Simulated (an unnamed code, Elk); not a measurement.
# How far do independent atoms describe TiSeO?, part 2 of 2

Structure refinements treat a crystal as free atoms side by side. For a made-up structure of TiSeO (cell and positions from a r2SCAN relaxation) the runs below show what the calculated density changes in F(hkl).

Elk 11.2.3 (patched build); all-electron DFT.

So far: The starting structure; Ground state and structure factors; The highest occupied states alone.

The structure was built from a prototype and need not be the compound's stable phase.

## Step 4: Another functional

Level of this step: DFT, LDA (Perdew-Wang), all-electron APW+lo, Dirac cores, scalar-relativistic bands, static density, no spin (Elk).

The difference from free atoms is small, so it is set against the change that LDA (Perdew-Wang) makes.

elk.in reads:

```
tasks
  0
  195

xctype
  3

spinpol
  .false.

rgkmax
  7.0

gmaxvr
  14.0

lmaxo
  7

lmaxapw
  8

swidth
  0.002

tshift
  .false.

ramdisk
  .false.

hmaxvr
  5.5

maxscl
  120

epspot
  1e-06

sppath
  './'

avec
  6.11068766574 0.00000000000 -0.00000000000
  -3.05534383287 5.29201075313 0.00000000000
  -0.00000000000 -0.00000000000 10.74111727872

atoms
  3
  'Se.in'
  1
  -0.0000000000 0.0000000000 0.7584374639   0.000000 0.000000 0.000000
  'Ti.in'
  1
  0.3333333333 0.6666666667 0.0644256037   0.000000 0.000000 0.000000
  'O.in'
  1
  0.6666666667 0.3333333333 0.1879369324   0.000000 0.000000 0.000000

ngridk
  8 8 4
```

On the command line:

```bash
> OMP_NUM_THREADS=4 elk
```

Numbers of over 12 decimals in the logs are rounded to 6 here.

What it wrote:

```text
┌─────────────────────────┐
│ Elk code version 11.2.3 │
└─────────────────────────┘

All units are atomic (Hartree, Bohr, etc.)

┌─────────────────────────────────────────────────┐
│ Ground-state run starting from atomic densities │
└─────────────────────────────────────────────────┘

Lattice vectors :
   6.110687666       0.000000000      -0.000000000
  -3.055343833       5.292010753       0.000000000
  -0.000000000      -0.000000000       10.74111728

Reciprocal lattice vectors :
   1.028228843      0.5936481992       0.000000000
[...]
valence                     :    34.00000000
 interstitial                :    4.567874066
 muffin-tins (core leakage)
  species : 1 (Se)
[...]
species : 2 (Ti)
   atom 1                    :    19.78747930     ( -0.3414132799E-05)
  species : 3 (O)
   atom 1                    :    7.098486594     ( -0.4245782989E-05)
 total in muffin-tins        :    59.43212593
 total calculated charge     :    64.00003916
 total charge                :    64.00000000
 error                       :   0.3916467577E-04

┌──────────────────────────────┐
│ Self-consistent loop stopped │
└──────────────────────────────┘

Wrote STATE.OUT
[key lines of the parts left out:]
total energy                :     -3354.0356205727
```

Against the first run R = 0.04 %; the largest change is -0.022 at 002.

## Step 5: Basis size

The basis and the expansions that go with it are enlarged, to see whether the differences are converged.

elk.in: that of step 4 with these lines changed.

```diff
@@ -5,3 +5,3 @@
 xctype
-  3
+  20
 
@@ -11,12 +11,12 @@
 rgkmax
-  7.0
+  8.5
 
 gmaxvr
-  14.0
+  18.0
 
 lmaxo
-  7
+  9
 
 lmaxapw
-  8
+  10
```

On the command line:

```bash
> OMP_NUM_THREADS=4 elk
```

What it wrote:

```text
┌─────────────────────────┐
│ Elk code version 11.2.3 │
└─────────────────────────┘

All units are atomic (Hartree, Bohr, etc.)

┌─────────────────────────────────────────────────┐
│ Ground-state run starting from atomic densities │
└─────────────────────────────────────────────────┘

Lattice vectors :
   6.110687666       0.000000000      -0.000000000
  -3.055343833       5.292010753       0.000000000
  -0.000000000      -0.000000000       10.74111728

Reciprocal lattice vectors :
   1.028228843      0.5936481992       0.000000000
[...]
valence                     :    34.00000000
 interstitial                :    4.518000262
 muffin-tins (core leakage)
  species : 1 (Se)
[...]
species : 2 (Ti)
   atom 1                    :    19.77728298     ( -0.2008304882E-06)
  species : 3 (O)
   atom 1                    :    7.147222124     ( -0.1508594232E-06)
 total in muffin-tins        :    59.48199974
 total calculated charge     :    64.00000898
 total charge                :    64.00000000
 error                       :   0.8984347588E-05

┌──────────────────────────────┐
│ Self-consistent loop stopped │
└──────────────────────────────┘

Wrote STATE.OUT
[key lines of the parts left out:]
total energy                :     -3359.4542814732
```

Against the first run R = 0.02 %; the largest change is +0.009 at 110.

## Step 6: A coarser k-mesh

About half the k-points along each axis test the sampling.

elk.in: that of step 5 with these lines changed.

```diff
@@ -11,12 +11,12 @@
 rgkmax
-  8.5
+  7.0
 
 gmaxvr
-  18.0
+  14.0
 
 lmaxo
-  9
+  7
 
 lmaxapw
-  10
+  8
 
@@ -61,2 +61,2 @@
 ngridk
-  8 8 4
+  4 4 2
```

On the command line:

```bash
> OMP_NUM_THREADS=4 elk
```

What it wrote:

```text
┌─────────────────────────┐
│ Elk code version 11.2.3 │
└─────────────────────────┘

All units are atomic (Hartree, Bohr, etc.)

┌─────────────────────────────────────────────────┐
│ Ground-state run starting from atomic densities │
└─────────────────────────────────────────────────┘

Lattice vectors :
   6.110687666       0.000000000      -0.000000000
  -3.055343833       5.292010753       0.000000000
  -0.000000000      -0.000000000       10.74111728

Reciprocal lattice vectors :
   1.028228843      0.5936481992       0.000000000
[...]
valence                     :    34.00000000
 interstitial                :    4.536281574
 muffin-tins (core leakage)
  species : 1 (Se)
[...]
species : 2 (Ti)
   atom 1                    :    19.77866172     ( -0.2008182651E-06)
  species : 3 (O)
   atom 1                    :    7.129232930     ( -0.1510736767E-06)
 total in muffin-tins        :    59.46371843
 total calculated charge     :    64.00002577
 total charge                :    64.00000000
 error                       :   0.2577183946E-04

┌──────────────────────────────┐
│ Self-consistent loop stopped │
└──────────────────────────────┘

Wrote STATE.OUT
[key lines of the parts left out:]
total energy                :     -3359.4363007689
```

Against the first run R = 0.01 %; the largest change is +0.005 at 204.

## Step 7: Settings against the effect

| run | R against the first run (%) | R against neutral atoms, low angle (%) |
| --- | --- | --- |
| PBE, rgkmax 7 | 0.00 | 0.52 |
| LDA (Perdew-Wang) | 0.04 | 0.47 |
| rgkmax 8.5 with larger expansions | 0.02 | 0.53 |
| k-mesh 4×4×2 | 0.01 | 0.52 |

## Step 8: Summary of results

| Property | Result |
| --- | --- |
| R against neutral atoms, sin θ/λ < 0.3 Å⁻¹ | 0.52 % |
| R against neutral atoms, 0.3 to 0.82 Å⁻¹ | 0.19 % |

**Reading.** Independent neutral atoms miss the calculated amplitudes by R = 0.52 % below 0.3 Å⁻¹ and 0.19 % from there to 0.82 Å⁻¹; by shells, 0.62 % below 0.15 Å⁻¹ (1 form), 0.51 % 0.15 to 0.3 (7 forms), 0.27 % 0.3 to 0.45 (17 forms), 0.18 % above 0.45 (96 forms). Bonding, aspherical density and the tables' own atoms all enter these figures, and the runs don't part them. The largest change of an amplitude is -0.33 electrons, at 102. R counts amplitudes alone; phases shift too. The window's part falls from 14.0 electrons at the origin to at most 0.60 between 0.45 and 0.82 Å⁻¹. Below 0.3 Å⁻¹ the changes that finished (LDA (Perdew-Wang), rgkmax 8.5 with larger expansions and k-mesh 4×4×2) move F by R = 0.05 % at most, against the 0.52 % that separates it from free atoms. These runs have no spin, though d or f shells may be open. Part of the difference isn't bonding: the tables are fits to free atoms and ions calculated by other methods than this functional. Thermal motion, anomalous dispersion and extinction are left out.

[Logs are printed without paths, hosts, clocks, repeated set-up lines and the standing remarks that a program may print on its own settings, such as how far it seeks lower states.]

[Hosts, paths, dates, database ids (printed as entryN), source tags and the programs' standing remarks are cut or masked in the printed files.]
